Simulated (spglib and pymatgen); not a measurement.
LiSm2OsO6 in P2₁/c

Space group P2₁/c (No. 14); a = 5.4167 Å, b = 5.8239 Å, c = 9.3944 Å, α = γ = 90.00°, β = 124.47°

```json
[
 {"atom": "Li", "site": "2a", "symmetry": "-1", "x": "0.0000", "y": "0.0000", "z": "0.0000"},
 {"atom": "Sm", "site": "4e", "symmetry": "1", "x": "0.2289", "y": "0.5749", "z": "0.2483"},
 {"atom": "Os", "site": "2d", "symmetry": "-1", "x": "0.5000", "y": "0.0000", "z": "0.5000"},
 {"atom": "O", "site": "4e", "symmetry": "1", "x": "0.2654", "y": "0.2909", "z": "0.4413"},
 {"atom": "O", "site": "4e", "symmetry": "1", "x": "0.6345", "y": "0.4619", "z": "0.2439"},
 {"atom": "O", "site": "4e", "symmetry": "1", "x": "0.8520", "y": "0.3171", "z": "0.0517"}
]
```

**Question.** How many optical modes are there at Γ, of which symmetry, and which show in IR and Raman spectra?

**Answer.** Point group 2/m, 20 atoms in the primitive cell, 60 modes. Γ = 12Ag + 12Bg + 18Au + 18Bu. Acoustic: Au + 2Bu. IR active: 17Au + 16Bu. Raman active: 12Ag + 12Bg. Silent: none. (Labels as in phonopy's character tables, standard setting.)

Coordinates from mp-12448 of the Materials Project (computed, not measured). By spglib and pymatgen, symprec 0.01 Å.
